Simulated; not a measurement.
Subject: the energy of configuration A over configuration B. The value is E(A) − E(B).

Cell A: a slab of composition Ti18RuN18 built on Ti (hcp, P6₃/mmc) (0001), with 18 atoms on that crystal's sites, 37 atoms, hexagonal cell of 8.82 Å (67.4 Å²), symmetry P3m1 within 0.02 Å, 4.7 Å thick under 16 Å of vacuum, in-plane vectors held at the crystal's; planes from bottom to top: Ti9 | N9 | Ti | Ti8 | N9 | Ru; foreign atoms: three times N bound to 6 Ti at 2.01–2.26 Å; three times N bound to 3 Ti at 1.89–1.92 Å; three times N bound to 3 Ti at 1.88–1.91 Å; three times N bound to 6 Ti at 1.97–2.36 Å; RuN3 bound through Ru to 1 Ti at 2.50 Å; three times N bound to 6 Ti at 1.93–2.30 Å; partly filled levels (a metallic host or states in the gap) with PBE; spin state with PBE: run without spin, k-point mesh 5×5×1.
```xyz
37
Lattice="8.8196 0.0000 0.0000 -4.4098 7.6380 0.0000 0.0000 0.0000 21.0470" Properties=species:S:1:pos:R:3 pbc="T T T"
Ti     0.0252     1.7119     8.0743
N     -0.0188     0.0108     9.1521
Ti     1.4576     0.8661    10.6350
N      0.0131     1.7049    11.5089
Ti    -1.4699     4.2545     8.1315
N     -1.4699     2.5243     9.1521
Ti     0.0089     3.3753    10.6350
N     -1.4699     4.2237    11.4951
Ti    -2.9301     6.7837     8.1315
N     -2.9678     5.0758     9.1163
Ti    -1.4699     5.9406    10.7187
N     -2.9569     6.7991    11.4951
Ti     2.9399     1.6681     7.8976
N      2.9399     0.0323     9.1163
Ti     4.4221     0.8661    10.6350
N      2.9399     1.8162    11.5589
Ti     1.4446     4.2579     7.8976
N      1.4640     2.5425     9.0596
Ti     2.9399     3.3947    10.1413
N      1.5729     4.1839    11.5589
Ti    -0.0097     6.7837     8.1315
N      0.0280     5.0758     9.1163
Ti     1.4912     5.9426    10.6350
N      0.0170     6.7991    11.4951
Ti     5.8545     1.7119     8.0743
N      5.8985     0.0108     9.1521
Ti     7.3496     0.8487    10.6500
N      5.8666     1.7049    11.5089
Ti     4.4351     4.2579     7.8976
N      4.4157     2.5425     9.0596
Ti     5.8708     3.3753    10.6350
N      4.3068     4.1839    11.5589
Ti     2.9399     6.7602     8.0743
N      2.9399     5.0989     9.0596
Ti     4.3885     5.9426    10.6350
N      2.9399     6.7742    11.5089
Ru     2.9399     3.3947    12.6436
```

Cell B: a slab of composition Ti18RuN18 built on Ti (hcp, P6₃/mmc) (0001), with 18 atoms on that crystal's sites, 37 atoms, hexagonal cell of 8.82 Å (67.4 Å²), symmetry P3m1 within 0.02 Å, 4.5 Å thick under 16 Å of vacuum, in-plane vectors held at the crystal's; planes from bottom to top: Ti9 | N9 | Ti9 | N9 | Ru, its two faces unlike (dipole correction applied); foreign atoms: six times N bound to 6 Ti at 1.97–2.30 Å; RuN3 bound through N to 3 Ti at 1.93–2.06 Å; three times N bound to 3 Ti at 1.89 Å; N bound to 6 Ti at 1.95–2.47 Å; N bound to 6 Ti at 2.04–2.20 Å; three times N bound to 3 Ti at 1.87–1.91 Å and others; partly filled levels (a metallic host or states in the gap) with PBE; spin state with PBE: run without spin, k-point mesh 5×5×1.
```
CELL_PARAMETERS angstrom
      8.81956     0.00000     0.00000
     -4.40978     7.63796     0.00000
      0.00000     0.00000    20.88949
ATOMIC_POSITIONS crystal
  Ti 0.11768 0.22550 0.37920
  N  0.00053 0.00067 0.43617
  Ti 0.21970 0.10606 0.50123
  N  0.10980 0.22157 0.55525
  Ti 0.11480 0.55187 0.38577
  N  0.00053 0.33319 0.43617
  Ti 0.21970 0.44697 0.50123
  N  0.11291 0.55375 0.54789
  Ti 0.11480 0.89627 0.38577
  N  0.00000 0.66667 0.42643
  Ti 0.22638 0.77986 0.51080
  N  0.11291 0.89250 0.54789
  Ti 0.44116 0.22550 0.37920
  N  0.33348 0.00067 0.43617
  Ti 0.55577 0.11090 0.51035
  N  0.44510 0.22157 0.55525
  Ti 0.44116 0.54899 0.37920
  N  0.33333 0.33333 0.43658
  Ti 0.56060 0.44697 0.50123
  N  0.44510 0.55686 0.55525
  Ti 0.44638 0.88986 0.38900
  N  0.33348 0.66614 0.43617
  Ti 0.55577 0.77820 0.51035
  N  0.44354 0.88844 0.55185
  Ti 0.77681 0.22029 0.38900
  N  0.66667 0.00000 0.44170
  Ti 0.88846 0.11090 0.51035
  N  0.77823 0.22313 0.55185
  Ti 0.77040 0.55187 0.38577
  N  0.66599 0.33319 0.43617
  Ti 0.88681 0.44029 0.51080
  N  0.77417 0.55375 0.54789
  Ti 0.77681 0.88986 0.38900
  N  0.66599 0.66614 0.43617
  Ti 0.88681 0.77986 0.51080
  N  0.77823 0.88844 0.55185
  Ru 0.33333 0.33333 0.59491
```

All numbers come from an electronic-structure code, plane waves with PAW, the program's default PAW set, cutoff 420 eV, 500 eV for r2SCAN. The structures are at rest with PBE, within the held lattices; other levels are single points on them. Neutral cells; Fermi-Dirac smearing of at most 0.10 eV in the solids, energies taken to zero width. The lattices are those relaxed with PBE or held as stated, so at other levels the solids can be strained, which adds to the spread. Larger cells are relaxed from a start prepared with the learned potential CHGNet, on a coarser mesh till forces fall under 0.03 eV/Å, which some starts already meet. A dispersion term (D3(BJ), or D4 for r2SCAN) was computed beside these levels and is taken off wherever the name lacks it. No zero-point or thermal terms. No structure search was made; lower ones may exist. No Hubbard U is applied. No correction for cell size. Cell A has symmetry P3m1 within 0.02 Å and got no random move, so less symmetric positions, which may lie lower, weren't tried. Cell B has symmetry P3m1 within 0.02 Å and got no random move, so less symmetric positions, which may lie lower, weren't tried.

Problem. What value does r2SCAN give?

Solution. 0.78 eV for A less B, so B lies lower.

Problem. List the value at the remaining levels and say how far they part.

Solution. 
| Level | value (eV) | less r2SCAN |
|---|---|---|
| PBE | 0.86 | 0.08 |

The levels shown span 0.08 eV, from r2SCAN (0.78) to PBE (0.86).
